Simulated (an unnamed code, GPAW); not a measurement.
# 1T-SnSTe under 2H-ZrBr2, AA: simulated STM images, part 2 of 3

Wanted: filled- and empty-state images of 1T-SnSTe under 2H-ZrBr2, AA, with its work function.

GPAW 26.7.0 and the unnamed code; unnamed-code plane waves; layer without images along its normal, relaxation of atoms and in-plane cell, with D3(BJ) dispersion (the session's first sound run).

So far. Step 2 (Relaxation): The relaxation lowered the energy of the cell by 2.67 eV.

### 3. Plane waves, PBE

The work function is the vacuum plateau of the electrostatic potential less the Fermi level; a dipole layer lets the two faces have plateaus of their own.

This step: GPAW, PAW setups; slab in vacuum (GPAW 26.7.0).

The cell differs from the one that the last finished run ended in (c 42.344 → 26.566 Å).

The input, run.py:

```python
import json
import numpy as np
from ase import Atoms
from ase.dft.stm import STM
from gpaw import GPAW, PW

slab = Atoms(
    ['Te', 'Sn', 'S', 'Br', 'Zr', 'Br'],
    positions=[
        [1.84234, 1.06368, 8.00000],
        [-0.00000, -0.00000, 9.99107],
        [-0.00000, 2.12736, 11.47496],
        [-0.00000, 2.12736, 15.03426],
        [-0.00000, -0.00000, 16.79283],
        [-0.00000, 2.12736, 18.56602]],
    cell=[[3.68469, -0.0, -0.0], [-1.84234, 3.19103, -0.0], [-0.0, -0.0, 26.566]],
    pbc=[True, True, False])

slab.calc = GPAW(mode=PW(400), xc='PBE', kpts={'size': (9, 9, 1), 'gamma': True},
                 occupations={'name': 'fermi-dirac', 'width': 0.05}, nbands='200%',
                 convergence={'density': 1e-05}, maxiter=200,
                 poissonsolver={'dipolelayer': 'xy'},
                 symmetry={'tolerance': 1e-3}, txt='slab.txt')
result = {}
energy = slab.get_potential_energy()
fermi = slab.calc.get_fermi_level()
v = slab.calc.get_electrostatic_potential().mean((0, 1)) - fermi
n = slab.calc.get_pseudo_density().mean((0, 1))
L = slab.cell[2, 2]
z = np.arange(len(v)) * L / len(v)
low, high = slab.positions[:, 2].min(), slab.positions[:, 2].max()
below, above = np.interp([low - 5.8, high + 5.8], z, v)
slopes = [np.interp(x, z, np.gradient(v, z)) for x in (low - 5.8, high + 5.8)]
eps = np.array([[slab.calc.get_eigenvalues(k, s) for k in range(len(slab.calc.get_ibz_k_points()))]
                for s in range(slab.calc.get_number_of_spins())]) - fermi
top, bottom = eps[eps < 0].max(), eps[eps > 0].min()
dipole = slab.get_dipole_moment()[2]
print(f'energy {energy:.4f} eV, Fermi level {fermi:.4f} eV, dipole {dipole:.5f} e A')
print(f'potential 5.8 A off the faces, from the Fermi level: lower {below:.4f} eV, upper {above:.4f} eV')
print(f'slope of the potential there: lower {slopes[0]:.5f}, upper {slopes[1]:.5f} eV/A')
print(f'nearest levels on the mesh: {top:.4f} and {bottom:.4f} eV')
print('magnetic moment', round(slab.get_magnetic_moment(), 3))
result.update(energy=energy, fermi=fermi, dipole=dipole, below=below, above=above, slopes=slopes, edges=[top, bottom],
              z=z.tolist(), v=v.tolist(), n=n.tolist(), positions=slab.positions.tolist(),
              forces=slab.get_forces(apply_constraint=False).tolist(), moments=slab.get_magnetic_moments().tolist())

# Images need the states of the whole zone, up to time reversal
slab.calc = slab.calc.fixed_density(symmetry={'point_group': False}, txt='states.txt',
                                    convergence={'bands': 'CBM+1.8'})
stm = STM(slab)
result['stm'] = []
for bias in [-2.0, -1.0, 1.5]:
    height = high + 3.5
    current = stm.get_averaged_current(bias, height)
    x, y, h = stm.scan(bias, current)
    i, f = divmod(height / L * stm.ldos.shape[2], 1)
    I = abs((1 - f) * stm.ldos[:, :, int(i)] + f * stm.ldos[:, :, int(i) + 1])
    print(f'bias {bias} V: mean current at 3.5 A {current:.4e}, corrugation {np.ptp(h):.4f} A')
    result['stm'].append(dict(bias=bias, current=current, h=(h - high).tolist(), I=I.tolist()))
json.dump(result, open('result.json', 'w'))
```

On the command line:

```console
> OMP_NUM_THREADS=1 OPENBLAS_NUM_THREADS=1 python run.py
```

Numbers of over 12 decimals in the logs are rounded to 6 here.

The program printed:

```text
energy -25.9785 eV, Fermi level 1.1688 eV, dipole 0.03572 e A
potential 5.8 A off the faces, from the Fermi level: lower 4.3790 eV, upper 3.8230 eV
slope of the potential there: lower -0.00006, upper -0.00006 eV/A
nearest levels on the mesh: -0.0451 and 0.0388 eV
magnetic moment 0.0
bias -2.0 V: mean current at 3.5 A 6.6768e-06, corrugation 0.3127 A
bias -1.0 V: mean current at 3.5 A 6.6664e-06, corrugation 0.3122 A
bias 1.5 V: mean current at 3.5 A 6.4367e-05, corrugation 0.1108 A
```

Numbers from this step:

```
dipole along the normal                    : 0.03572 e·Å
levels nearest the Fermi level on the mesh : -0.04513, 0.03884 eV from the Fermi level
upper work function                        : 3.823 eV
lower work function                        : 4.379 eV
corrugation -2                             : 0.3127 Å
corrugation -1                             : 0.3122 Å
corrugation 1.5                            : 0.1108 Å
```

Table of electrostatic potential energy of an electron (without an applied field's), less the Fermi level, planar mean by z:

```tsv
z (Å)	electrostatic potential energy of an electron (without an applied field's), less the Fermi level, planar mean (eV)
0.0	4.10
0.5	4.38
1.0	4.38
1.5	4.38
2.0	4.38
2.5	4.38
3.0	4.38
3.5	4.38
4.0	4.38
4.5	4.38
5.0	4.37
5.5	4.33
6.0	4.17
6.5	3.50
7.0	0.837
7.5	-8.18
8.0	-18.7
8.5	-8.95
9.0	-2.76
9.5	-8.59
10.0	-16.8
10.5	-8.89
11.0	-6.75
11.5	-13.6
12.0	-2.14
12.5	3.23
13.0	4.20
13.5	3.91
14.0	2.32
14.5	-4.06
15.0	-14.3
15.5	-7.52
16.0	-4.98
16.5	-13.6
17.0	-15.3
17.5	-5.85
18.0	-5.94
18.5	-14.4
19.0	-6.49
19.5	1.39
20.0	3.34
20.5	3.72
21.0	3.80
21.5	3.82
22.0	3.82
22.5	3.82
23.0	3.82
23.5	3.82
24.0	3.82
24.5	3.82
25.0	3.82
25.5	3.82
26.0	3.82
```

The pseudo valence density, planar mean oscillates, so the rows of the table below give means over windows of 1 Å about each position, cut where the curve ends. Its maxima inside the range that stand out by 2 % of the span (Å: e/Å³): 7.4: 0.276, 8.5: 0.317, 10.0: 1.23, 15.5: 0.379, 16.8: 0.939, 18.3: 0.378. Its minima: 8.1: 0.111, 8.9: 0.274, 13.2: 0.0174, 15.9: 0.303, 17.6: 0.297.

Pseudo valence density, planar mean against z; means over each step:

```tsv
z (Å)	pseudo valence density, planar mean (e/Å³)
4	4.6e-5
5	7.8e-4
6	0.0138
7	0.148
8	0.199
9	0.318
10	0.875
11	0.392
12	0.237
13	0.0350
14	0.123
15	0.344
16	0.395
17	0.667
18	0.345
19	0.284
20	0.0432
21	0.00180
22	7.9e-5
```

Tip height over the top atom over a1 and a2. Sample bias -2 V, constant current at the mean current 3.5 Å over the top atom.

Values in Å, 12 rows by 16 columns, each cell a mean:
```
3.34 3.38 3.42 3.46 3.50 3.53 3.56 3.57 3.57 3.55 3.52 3.49 3.45 3.41 3.36 3.34
3.39 3.43 3.47 3.51 3.55 3.58 3.60 3.60 3.59 3.56 3.53 3.49 3.45 3.41 3.37 3.36
3.45 3.49 3.53 3.57 3.60 3.62 3.63 3.62 3.60 3.57 3.53 3.49 3.45 3.42 3.40 3.41
3.49 3.53 3.57 3.60 3.62 3.63 3.63 3.62 3.60 3.56 3.52 3.48 3.45 3.43 3.43 3.46
3.53 3.56 3.59 3.61 3.63 3.63 3.62 3.60 3.57 3.54 3.51 3.48 3.45 3.45 3.47 3.49
3.54 3.57 3.59 3.60 3.61 3.61 3.60 3.58 3.54 3.51 3.49 3.47 3.46 3.46 3.48 3.51
3.53 3.54 3.56 3.56 3.56 3.55 3.54 3.53 3.50 3.48 3.47 3.47 3.47 3.47 3.49 3.51
3.50 3.51 3.52 3.52 3.51 3.51 3.50 3.49 3.48 3.47 3.47 3.47 3.47 3.47 3.48 3.50
3.46 3.46 3.46 3.46 3.46 3.46 3.46 3.46 3.46 3.47 3.47 3.47 3.46 3.46 3.46 3.46
3.41 3.41 3.41 3.41 3.42 3.43 3.44 3.46 3.47 3.47 3.47 3.47 3.45 3.44 3.43 3.42
3.35 3.35 3.36 3.38 3.41 3.44 3.47 3.49 3.50 3.50 3.49 3.48 3.45 3.42 3.39 3.36
3.33 3.34 3.37 3.40 3.44 3.48 3.50 3.52 3.53 3.52 3.51 3.48 3.45 3.41 3.37 3.34
```
Columns: a1 from 0 to 0.944; rows upwards: a2 from 0 to 0.944.

Local density of states summed over the bias window over a1 and a2. Sample bias -2 V, constant height 3.5 Å over the top atom.

Ten even steps from '0' (4.70 × 1e-6 arbitrary) to '9' (9.32 × 1e-6 arbitrary):
```
001234566665432100
012345677765432100
123456788765432111
234578999875432111
345689999865432222
456799999765432223
467899998764332233
567899987654332334
567788776543333334
566676665443333344
455555544333333334
444444433333333333
333333333333333333
222222222333332222
111112223333332221
000112233343332211
000112334444332110
000123445554432100
```
Columns: a1 from 0 to 0.944; rows upwards: a2 from 0 to 0.944.

Tip height over the top atom over a1 and a2. Sample bias -1 V, constant current at the mean current 3.5 Å over the top atom.

Ten even steps from '_' (3.32 Å) to '@' (3.63 Å):
```
__..::--==++**########**++==--::..__
..::--==++**##%%%%%%##**++==--::..__
::--==++**%%%%@@@@%%%%**++==--::....
--==++**%%%%@@@@@@%%%%**++==--::::::
==++**%%%%@@@@@@@@%%%%**++==--::::--
++**##%%@@@@@@@@@@%%##**++==------==
**##%%@@@@@@@@@@@@%%##**++==----==++
**##%%@@@@@@@@@@%%##**++++======++++
**##%%%%%%%%%%%%##****++========++**
**####%%%%%%####****++==========++**
****************++++============++++
++++++++++++++++++==============++++
====================================
----------------==============------
::::::::::::----============----::::
........::::--==++++++++++==--::::..
______..::--==++++****++++==--::..__
____..::--==++**********++==--::..__
```
Columns: a1 from 0 to 0.944; rows upwards: a2 from 0 to 0.944.

Local density of states summed over the bias window over a1 and a2. Sample bias -1 V, constant height 3.5 Å over the top atom.

Ten even steps from '_' (4.70 × 1e-6 arbitrary) to '@' (9.30 × 1e-6 arbitrary):
```
____..::--==++********++==--::..____
__..::--==++**######**++==--::..____
..::--==++**##%%%%##**++==--::......
::--==++##%%@@@@@@%%##++==--::......
--==++**%%@@@@@@@@%%**++==--::::::::
==++**##@@@@@@@@@@##**++==--::::::--
==**##%%@@@@@@@@%%##**==----::::----
++**##%%@@@@@@%%##**++==----::----==
++**####%%%%####**++==------------==
++******##******++====----------====
==++++++++++++====----------------==
==============----------------------
------------------------------------
::::::::::::::::::----------::::::::
..........::::::------------::::::..
______....::::------==------::::....
______....::----========----::....__
______..::--====++++++====--::..____
```
Columns: a1 from 0 to 0.944; rows upwards: a2 from 0 to 0.944.

Tip height over the top atom over a1 and a2. Sample bias 1.5 V, constant current at the mean current 3.5 Å over the top atom.

Values in Å, 12 rows by 16 columns, each cell a mean:
```
3.45 3.46 3.47 3.49 3.50 3.51 3.52 3.53 3.53 3.52 3.51 3.50 3.48 3.47 3.46 3.45
3.46 3.47 3.49 3.51 3.52 3.53 3.54 3.54 3.53 3.53 3.51 3.50 3.48 3.47 3.46 3.46
3.48 3.50 3.51 3.53 3.54 3.55 3.55 3.55 3.54 3.53 3.51 3.50 3.48 3.47 3.47 3.47
3.50 3.51 3.53 3.54 3.55 3.55 3.55 3.55 3.54 3.52 3.51 3.50 3.48 3.48 3.48 3.48
3.51 3.52 3.53 3.54 3.55 3.55 3.55 3.54 3.53 3.52 3.50 3.49 3.48 3.48 3.49 3.50
3.52 3.53 3.53 3.54 3.54 3.54 3.54 3.53 3.52 3.51 3.50 3.49 3.49 3.49 3.49 3.50
3.51 3.52 3.52 3.52 3.52 3.52 3.52 3.51 3.50 3.50 3.49 3.48 3.49 3.49 3.50 3.50
3.50 3.51 3.51 3.51 3.51 3.51 3.50 3.50 3.49 3.49 3.48 3.48 3.49 3.49 3.49 3.50
3.49 3.49 3.48 3.49 3.49 3.49 3.49 3.49 3.48 3.48 3.48 3.48 3.48 3.48 3.48 3.49
3.47 3.47 3.47 3.47 3.47 3.48 3.48 3.49 3.49 3.49 3.49 3.49 3.48 3.48 3.48 3.47
3.45 3.45 3.45 3.46 3.47 3.48 3.49 3.50 3.50 3.50 3.50 3.49 3.48 3.48 3.47 3.46
3.45 3.45 3.46 3.47 3.48 3.49 3.50 3.51 3.51 3.51 3.50 3.49 3.48 3.47 3.46 3.45
```
Columns: a1 from 0 to 0.944; rows upwards: a2 from 0 to 0.944.

Local density of states summed over the bias window over a1 and a2. Sample bias 1.5 V, constant height 3.5 Å over the top atom.

Ten even steps from '_' (5.87 × 1e-5 arbitrary) to '@' (7.20 × 1e-5 arbitrary):
```
____..::--==++********++==--::..____
__..::--==++**######**++==--::..____
..::--==**##%%%%%%%%##**==--::..____
::--==**##%%@@@@@@%%##**==--::......
--==++##%%@@@@@@@@%%##++==--::::::::
==++**%%@@@@@@@@@@%%**++==--::::::--
++**##%%@@@@@@@@%%##**++----::::----
++**##%%@@@@@@%%##**++==----::----==
++**##%%%%%%%%##**++====--::::--====
++****######****++====----::----====
++++++****++++++====----::::----====
==============--------::::::--------
------------------::::::::::::------
::::::::::::::::::::------::::::::::
..........::::::------------::::::..
________..::::----======----::::..__
________..::----========----::..____
______..::--==++++++++++==--::..____
```
Columns: a1 from 0 to 0.944; rows upwards: a2 from 0 to 0.944.

Force by atom:

```tsv
atom	x (eV/Å)	y (eV/Å)	z (eV/Å)	size
Te1	0.0000	0.0000	-0.0650	0.0650
Sn2	0.0000	0.0000	-0.0572	0.0572
S3	0.0000	0.0000	-0.0016	0.0016
Br4	0.0000	0.0000	0.0151	0.0151
Zr5	0.0000	0.0000	0.0401	0.0401
Br6	0.0000	0.0000	0.0678	0.0678
```

The potential is flat to 5.9e-5 eV/Å where it is read, so the vacuum is wide enough. The geometry is the other program's minimum (found with a dispersion term); here the largest force on a free atom is 0.068 eV/Å.

### 4. A second plane-wave code

A second program with its own datasets checks the number independently.

This step: unnamed-code plane waves; slab in vacuum with a dipole correction (unnamed code).

The input, input.yaml:

```yaml
crystal:
  lattice:
    - [3.6846881243, 0.0, 0.0]
    - [-1.8423440622, 3.1910335207, 0.0]
    - [0.0, 0.0, 42.3441237959]
  atoms:
    - { symbol: Te, position: [0.6666666667, 0.3333333333, 0.1665376357] }
    - { symbol: Sn, position: [0.0, 0.0, 0.2135588964] }
    - { symbol: S, position: [0.3333333333, 0.6666666667, 0.2486024392] }
    - { symbol: Br, position: [0.3333333333, 0.6666666667, 0.3326589028] }
    - { symbol: Zr, position: [0.0, 0.0, 0.3741894528] }
    - { symbol: Br, position: [0.3333333333, 0.6666666667, 0.4160651513] }
kpoints:
  mp_grid: { grid: [9, 9, 1] }
hamiltonian:
  xc: pbe
scf:
  occupations: { method: fermi_dirac, width: 0.05 }
efield:
  axis: 3
  dipole_correction: true
  ramp_width: 0.05
output:
  forces: true
  band_densities:
    - { e_range: [-2.0, 0] }
    - { e_range: [-1.0, 0] }
    - { e_range: [0, 1.5] }
  write_potential: true
  write_density: true
  volumetric_format: npy
```

On the command line:

```console
> dft run input.yaml --threads 4 --pin off --max-ram 8192MiB --backend cpu --events-out ev --progress --plain --runs-dir out
```

The program printed:

```text
[...]
Crystal: 6 atoms, lattice volume = 497.881 Å³
Basis set: ecut = 420 eV, 9729 PW (Γ), exchange–correlation on 50×50×576 points (8 copies of the dense FFT grid, shifted against one another)
Bands: 38, of which v1, the nominal top of the filled ones, is band 31 counted from 1 (30 counted from 0)
Symmetry: 6 space group operations
[...]
k-points: 12 of 81 (time reversal used)
[...]
SCF iter   1: F=—  HF=-23660.765836 eV  |F-HF|=—  |Δ(HF+E_count)|=         —  Δρ=7.44e-3  dr2=1.51e1  ethr=1.77e-3  p=-0.012 e·Å  D=-4.31e-3 V/Å  ΔV_dip=0.18 eV  dr2_dipole=4.44e0  V_vac-E_F(+/−)=3.96/3.78 eV  ⟨swp⟩=10.9  Hψ=2405  notcnv=0  defer=3
efield: sawtooth ramp at fractional position 0.7663 (placed from the atoms, in the widest stretch of the axis that holds none; the zero of the levels goes with the place), width 0.0500; the density the first Hamiltonian is built on has a dipole p = -0.012 e·Å; the dipole correction subtracts the counter field D = -4.31e-3 V/Å, which shifts the + side's vacuum level by +0.18 eV against the − side's; the planar-averaged density in the ramp window peaks in size at 8.4e-7 e/Å³
[...]
SCF iter   2: F=—  HF=-23660.611039 eV  |F-HF|=—  |Δ(HF+E_count)|=   1.55e-1  Δρ=1.86e-3  dr2=6.36e-1  ethr=1.77e-3  p=0.013 e·Å  D=4.64e-3 V/Å  ΔV_dip=-0.20 eV  dr2_dipole=1.91e-1  V_vac-E_F(+/−)=3.98/4.18 eV  ⟨swp⟩=1.4  Hψ=557  notcnv=0  defer=8
[...]
SCF iter  11: F=-23660.592193 eV  HF=-23660.592193 eV  |F-HF|=5.92e-9  |Δ(HF+E_count)|=   7.75e-8  Δρ=7.95e-7  dr2=4.80e-9  ethr=1.61e-10  p=0.036 e·Å  D=1.29e-2 V/Å  ΔV_dip=-0.55 eV  dr2_dipole=2.88e-10  V_vac-E_F(+/−)=3.83/4.37 eV  ⟨swp⟩=21.5  Hψ=3894  notcnv=0
SCF 1 converged in 11 iterations: F = -23660.592193 eV  dr2 = 4.80e-9
[...]
NSCF: frozen V_eff on 2 k-points
efield: sawtooth ramp at fractional position 0.7663 (kept from the solve that this one continues, or follows in the run), width 0.0500; the density the first Hamiltonian is built on has a dipole p = 0.036 e·Å; the dipole correction subtracts the counter field D = 1.29e-2 V/Å, which shifts the + side's vacuum level by -0.55 eV against the − side's; the planar-averaged density in the ramp window peaks in size at 1.3e-6 e/Å³
WARN: The output density's exchange-correlation potential varies sharply where the density is thin. Do not read a vacuum level from v_tot or v_xc, or from such a field of the output density. On a cell that repeats whose density bears no net charge and no dipole along the vacuum's axis use v_es (v_loc + v_h of the components); under efield.dipole_correction with no amplitude use v_es + v_field, which holds any externa [...]
SCF converged after 11 iterations
Free energy (F): -23660.592193 eV
[...]
Internal energy: -23660.576011 eV  (E = F + TS)
E sigma→0 (E₀):  -23660.584102 eV
Entropy (-TS):   -0.016182 eV (-2.697 meV/atom)
Fermi energy:    -0.002687 eV
Dipole field:    D = 0.012893 V/Å  (p = 0.035476 e·Å, saw-weighted, corrected)
Work function:   Φ+ = 3.8254 eV   Φ− = 4.3713 eV
Levels:          The Fermi level and band energies are counted from a zero that moves with the ramp; work functions are not
[...]
--- Forces (eV/Å), atoms counted from 1 ---
  atom   1  Te     0.00000000    -0.00000000    -0.11747786
  atom   2  Sn    -0.00000000     0.00000000    -0.02594910
  atom   3  S      0.00000000     0.00000000     0.02058141
  atom   4  Br    -0.00000000    -0.00000000     0.00066691
  atom   5  Zr    -0.00000000    -0.00000000     0.04032324
  atom   6  Br    -0.00000000     0.00000000     0.08184959
  max |Σ_I F_I| component: 5.81e-6 eV/Å
--- Band table (eV; the first three rows and the last of 12) ---
  k-point 0: bands = [... 27 lower, -1.9723, -0.1021, 0.6371, 0.6371, 0.6831, 1.2320, 1.2320, 1.6340, ... 3 higher]
  k-point 1: bands = [... 27 lower, -2.1539, -0.5545, -0.1757, 0.4036, 1.0932, 1.2456, 1.2995, 1.5711, ... 3 higher]
  k-point 2: bands = [... 27 lower, -2.5654, -2.1273, -0.4853, -0.0633, 1.0165, 1.3402, 1.5507, 1.6721, ... 3 higher]
  k-point 11: bands = [... 27 lower, -4.2471, -2.5036, -1.8979, 0.0357, 0.0916, 1.5353, 2.3123, 2.6176, ... 3 higher]
--- Band densities, each state counted as filled ---
  window                                       electrons  max residual (eV)  cut levels
  e_range: [-2, 0]                              4.419753             3.2e-9           0
  e_range: [-1, 0]                              3.283951             3.2e-9           0
  e_range: [0, 1.5]                             3.037037             4.9e-4           0
```

It took 9.7 s on 4 threads; peak memory 0.99 GiB.

In the SCF lines HF is the Harris–Foulkes energy and dr2 the Hartree energy of the density residual, in eV; the loop may stop once dr2 is under the threshold and the program's other checks hold. Hψ counts applications of the Hamiltonian.

This step gave:

```yaml
free_energy: -23660.5922 eV
upper_work_function: 3.825 eV
lower_work_function: 4.371 eV
dipole_along_the_normal: 0.03548 e·Å
dipole_field: 0.01289 V/Å
vacuum_level_above: 3.823 eV
vacuum_level_below: 4.369 eV
corrugation_e_range_minus_2_0_3p5: 0.2991 Å
decay_e_range_minus_2_0: 1.071 Å⁻¹
apparent_barrier_e_range_minus_2_0: 4.373 eV, hbar² kappa² / 2m (holds the in-plane momentum too)
corrugation_e_range_minus_1_0_3p5: 0.2984 Å
decay_e_range_minus_1_0: 1.071 Å⁻¹
apparent_barrier_e_range_minus_1_0: 4.370 eV, hbar² kappa² / 2m (holds the in-plane momentum too)
corrugation_e_range_0_1p5_3p5: 0.1113 Å
decay_e_range_0_1p5: 0.8786 Å⁻¹
apparent_barrier_e_range_0_1p5: 2.941 eV, hbar² kappa² / 2m (holds the in-plane momentum too)
```

(Part 2 of 3 ends here.)

[Logs are printed without paths, hosts, clocks, repeated set-up lines and the standing remarks that a program may print on its own settings, such as how far it seeks lower states.]

[Hosts, paths, dates, database ids (printed as entryN), source tags and the programs' standing remarks are cut or masked in the printed files.]
